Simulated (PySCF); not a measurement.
A structure optimised at ωB97X-D3(BJ)/def2-TZVP, used in a PySCF frequency run:

```xyz
3

Al     0.0000     0.0000     0.0000
Cl     0.0000     0.0000    -1.9927
Cl     0.0000     0.0000     1.9927
```
Charge +1, spin multiplicity 1.

Q: Write its SMILES, formula and point group.

A: [Cl][Al+][Cl], AlCl2, D∞h

Q: What are its rotational constants (standard atomic weights)?

A: 1.7951 GHz (linear rotor, B only)
